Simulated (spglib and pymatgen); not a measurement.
An unreduced description of a crystal follows.

```cif
data_F12Li2Sr2V2
_chemical_formula_sum 'F12 Li2 Sr2 V2'
_space_group_name_H-M_alt 'P 1'
_space_group_IT_number 1
_cell_length_a 5.32999
_cell_length_b 5.32999
_cell_length_c 11.77463
_cell_angle_alpha 63.085
_cell_angle_beta 103.081
_cell_angle_gamma 120.000
loop_
_space_group_symop_operation_xyz
  'x, y, z'
loop_
_atom_site_label
_atom_site_type_symbol
_atom_site_fract_x
_atom_site_fract_y
_atom_site_fract_z
_atom_site_occupancy
F1 F 0.98140 0.90242 0.97447 1
F2 F 0.33660 0.04722 0.47447 1
F3 F 0.99600 0.83650 0.68519 1
F4 F 0.98140 0.35110 0.18519 1
F5 F 0.33660 0.56150 0.68519 1
F6 F 0.36580 0.07610 0.18519 1
F7 F 0.70640 0.69170 0.18519 1
F8 F 0.99600 0.43162 0.47447 1
F9 F 0.70640 0.28682 0.97447 1
F10 F 0.36580 0.56182 0.97447 1
F11 F 0.72100 0.22090 0.68519 1
F12 F 0.72100 0.77222 0.47447 1
Li1 Li 0.01787 0.14499 0.07983 1
Li2 Li 0.68454 0.97832 0.57983 1
Sr1 Sr 0.35120 0.56166 0.32983 1
Sr2 Sr 0.35120 0.06166 0.82983 1
V1 V 0.68454 0.47832 0.07983 1
V2 V 0.01787 0.64499 0.57983 1
```

Reduce this cell to its standard setting and name the space group.

Trigonal, point group -3m, Pearson symbol hP18; the primitive cell holds 18 atoms. Sites, in one of the equivalent choices of origin:

Space group P-31c (No. 163); a = b = 5.3300 Å, c = 10.4992 Å, α = β = 90.00°, γ = 120.00°

```json
[
 {"atom": "Li", "site": "2d", "symmetry": "3.2", "x": "0.6667", "y": "0.3333", "z": "0.2500"},
 {"atom": "Sr", "site": "2b", "symmetry": "-3..", "x": "0.0000", "y": "0.0000", "z": "0.0000"},
 {"atom": "V", "site": "2c", "symmetry": "3.2", "x": "0.3333", "y": "0.6667", "z": "0.2500"},
 {"atom": "F", "site": "12i", "symmetry": "1", "x": "0.0146", "y": "0.3698", "z": "0.3554"}
]
```

Coordinates from mp-1208625 of the Materials Project (computed, not measured). (spglib and pymatgen; tolerance 0.01 Å.)
